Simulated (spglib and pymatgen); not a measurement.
Pr₂NCl₃: one structure

Pr$_{2}$NCl$_{3}$: orthorhombic, a = 6.8704 Å, b = 13.6589 Å, c = 6.1792 Å, α = 90.00°, β = 90.00°, γ = 90.00°.

Problem. Give the spacings of the planes (023) and (-1 2 3) and the angle between them.

Solution. d(023) = 1.972 Å, d(-1 2 3) = 1.895 Å, angle between normals 16.0°; both lie in the zone [0 -3 2].

Problem. Give the spacings of the planes (131) and (-1 3 2) and the angle between them.

Solution. d(131) = 3.234 Å, d(-1 3 2) = 2.396 Å, angle between normals 52.0°; both lie in the zone [1 -1 2].

Problem. Give the spacings of the planes (012) and (-2 3 1) and the angle between them.

Solution. d(012) = 3.013 Å, d(-2 3 1) = 2.506 Å, angle between normals 58.9°; both lie in the zone [-5 -4 2].

Structure: Materials Project mp-28969, relaxed with DFT. Analysis: spglib and pymatgen, 0.01 Å.
